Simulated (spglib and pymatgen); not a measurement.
Space group P6₃/mmc (No. 194); a = 10.9806 Å, b = 10.9806 Å, c = 3.9397 Å, α = 90.00°, β = 90.00°, γ = 120.00°

| atom | site | symmetry | x | y | z |
|---|---|---|---|---|---|
| Tm | 2d | -6m2 | 0.6667 | 0.3333 | 0.2500 |
| I | 6h | mm2 | 0.2132 | 0.4264 | 0.2500 |

**Question.** Describe the stacking of atomic layers parallel to (101) and the surface mesh of an ideal cut.

**Answer.** Surface mesh 10.981 Å × 11.666 Å, angle 118.1°, area 113.03 Å². The stacking repeats (up to a lateral shift) every 3.640 Å. Layers (atoms within 0.1 Å grouped), per mesh:

```tsv
layer	height (Å)	atoms	formal charge	gap to next (Å)
1	0.00	I2	-2	0.27
2	0.27	I2	-2	1.04
3	1.31	I	-1	0.34
4	1.65	Tm	+3	0.61
5	2.26	Tm	+3	0.34
6	2.60	I	-1	1.04
```

With formal charges Tm +3, I -1: the layers are charged, but a repeat unit that starts at layer 2 has no dipole, Tasker type II (non-polar for that cut).

Structure: Materials Project mp-865353, relaxed with DFT. By spglib and pymatgen, symprec 0.01 Å.
